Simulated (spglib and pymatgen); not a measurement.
Consider the following.

```cif
data_InTm3
_chemical_formula_sum 'Tm3 In1'
_space_group_name_H-M_alt 'P 1'
_space_group_IT_number 1
_cell_length_a 4.75795
_cell_length_b 4.75795
_cell_length_c 4.75795
_cell_angle_alpha 90.000
_cell_angle_beta 90.000
_cell_angle_gamma 90.000
loop_
_space_group_symop_operation_xyz
  'x, y, z'
loop_
_atom_site_label
_atom_site_type_symbol
_atom_site_fract_x
_atom_site_fract_y
_atom_site_fract_z
_atom_site_occupancy
Tm1 Tm 0.00000 0.50000 0.50000 1
Tm2 Tm 0.50000 0.00000 0.50000 1
Tm3 Tm 0.50000 0.50000 0.00000 1
In1 In 0.00000 0.00000 0.00000 1
```

### Question
Find the space group, the conventional cell and the occupied Wyckoff positions.

### Answer
Cubic, point group m-3m, Pearson symbol cP4, Cu3Au type structure; the primitive cell holds 4 atoms. Sites, in one of the equivalent choices of origin:

Space group Pm-3m (No. 221); a = b = c = 4.7580 Å, α = β = γ = 90.00°

```csv
atom,site,symmetry,x,y,z
Tm,3c,4/mm.m,0.0000,0.5000,0.5000
In,1a,m-3m,0.0000,0.0000,0.0000
```

Structure: Materials Project mp-1187699, relaxed with DFT. (spglib and pymatgen; tolerance 0.01 Å.)
